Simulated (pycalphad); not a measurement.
All values are pycalphad results on the COST 507 light-alloy database (1999) (1 atm), not direct measurements. No gas phase is included, though pure Ti would boil below 3577 °C. These are 1990s assessments: newer ones move some temperatures and phases. Diffusion is slow at the low end, where real alloys seldom reach equilibrium.

Molar enthalpy of W-1.995Ti (wt.%) in equilibrium (SER reference):

```json
[
 {"T (°C)": "3577", "H (kJ/mol)": "178.23", "phases": "liquid"},
 {"T (°C)": "3477", "H (kJ/mol)": "172.89", "phases": "liquid"},
 {"T (°C)": "3377", "H (kJ/mol)": "167.56", "phases": "liquid"},
 {"T (°C)": "3177", "H (kJ/mol)": "115.24", "phases": "bcc + liquid"},
 {"T (°C)": "2977", "H (kJ/mol)": "95.79", "phases": "bcc"},
 {"T (°C)": "2877", "H (kJ/mol)": "91.30", "phases": "bcc"},
 {"T (°C)": "2777", "H (kJ/mol)": "86.96", "phases": "bcc"},
 {"T (°C)": "2577", "H (kJ/mol)": "78.66", "phases": "bcc"},
 {"T (°C)": "2377", "H (kJ/mol)": "70.82", "phases": "bcc"},
 {"T (°C)": "2177", "H (kJ/mol)": "63.40", "phases": "bcc"},
 {"T (°C)": "1977", "H (kJ/mol)": "56.35", "phases": "bcc"},
 {"T (°C)": "1777", "H (kJ/mol)": "49.64", "phases": "bcc"},
 {"T (°C)": "1577", "H (kJ/mol)": "43.21", "phases": "bcc"},
 {"T (°C)": "1377", "H (kJ/mol)": "37.05", "phases": "bcc"},
 {"T (°C)": "1177", "H (kJ/mol)": "31.11", "phases": "bcc"},
 {"T (°C)": "977", "H (kJ/mol)": "25.37", "phases": "bcc"},
 {"T (°C)": "777", "H (kJ/mol)": "19.78", "phases": "bcc"},
 {"T (°C)": "577", "H (kJ/mol)": "14.34", "phases": "bcc"},
 {"T (°C)": "377", "H (kJ/mol)": "9.04", "phases": "bcc"}
]
```

Cooling from 3377 °C to 2977 °C, across the freezing range, releases 71.8 kJ/mol, or 413 J/g. The slope is 53 J/(mol K) in the liquid and 45 J/(mol K) just below the solidus, where it includes any heat of precipitation. Liquidus 3316 °C, solidus 3023 °C. Changes were sought between steps of 100 K, so a narrower field can be missed.
